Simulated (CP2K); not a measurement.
## How far to go with the cutoff of the density grid: NaI (I4mm, 2 atoms in the cell)

```
CELL_PARAMETERS angstrom
      4.58871     0.00000     0.00000
      2.29435     3.97394     0.00000
      2.29435     1.32465     3.74666
ATOMIC_POSITIONS crystal
  Na 0.00771 0.00771 0.99229
  I  0.50000 0.50000 0.50000
```

Computed with CP2K with LDA (Pade form), GPW, DZVP-MOLOPT-SR-GTH basis, GTH-PADE potentials (GTH_POTENTIALS).

Base settings: CUTOFF = 950 Ry; REL_CUTOFF = 60 Ry; SMEAR/METHOD = FERMI_DIRAC; ELECTRONIC_TEMPERATURE = 116.05 K; KPOINTS/SCHEME = MONKHORST-PACK 3 3 3; XC_FUNCTIONAL = PADE; Na/BASIS_SET = DZVP-MOLOPT-SR-GTH-q9; Na/POTENTIAL = GTH-PADE-q9; I/BASIS_SET = DZVP-MOLOPT-SR-GTH-q7; I/POTENTIAL = GTH-PADE-q7.

The second cell is the first with its lattice scaled by 0.98.

The mesh stays at the base's, so the ladder's end is converged at best in this setting alone.

Only quantities that move along the ladder and can be compared are tabulated.

The starting cell has typed, rounded lattice constants, without a prior relaxation at this level. Its lattice was rescaled by up to half a per cent. One atom was moved a little off its site on purpose. Values carry the incompleteness of an atom-centred basis.

| CUTOFF | free energy less the last step's (meV/atom) | energy of the compressed cell less the first (meV/atom) | pressure (GPa) | largest difference of a force vector from the last step's (eV/Å) |
|---|---|---|---|---|
| 380 Ry | 0.35 | -8.48 | -1.14 | 0.004 |
| 430 Ry | 1.90 | -9.35 | -1.22 | 0.036 |
| 520 Ry | 1.51 | -9.39 | -1.23 | 0.001 |
| 660 Ry | 0.74 | -9.32 | -1.22 | 0.033 |
| 760 Ry | 0.34 | -9.08 | -1.22 | 0.042 |
| 860 Ry | 0.31 | -9.24 | -1.22 | 0.043 |
| 1040 Ry | 0.11 | -9.24 | -1.22 | 0.042 |
| 1140 Ry | 0.04 | -9.24 | -1.22 | 0.040 |
| 1280 Ry | 0.01 | -9.23 | -1.22 | 0.037 |
| 1420 Ry | -0.02 | -9.23 | -1.22 | 0.031 |
| 1660 Ry | -0.03 | -9.23 | -1.22 | 0.018 |
| 1900 Ry | -0.02 | -9.23 | -1.22 | 0.012 |
| 2280 Ry | 0.00 | -9.23 | -1.22 | 0.000 |

Coarsest CUTOFF that holds the free energy within 0.5 meV/atom of the last step, with all finer ones: 760 Ry; the step before is off by 0.74 meV/atom.

Coarsest CUTOFF that holds the forces within 0.02 eV/Å: not settled: the last two steps still differ by 0.012 eV/Å, over half the tolerance, so the ladder does not show it.

Coarsest CUTOFF that holds the energy of the compressed cell less the first within 0.2 meV/atom of the last step, with all finer ones: 430 Ry; the step before is off by 0.76 meV/atom.

The energy difference between the two cells stays within 1 meV/atom of the last step's from 380 Ry on, the total only from 660 Ry on: much of the error is common to both cells and cancels.

Left out of this page: 3 runs of the series outside the window shown, repeating another row's setting, or not comparable.
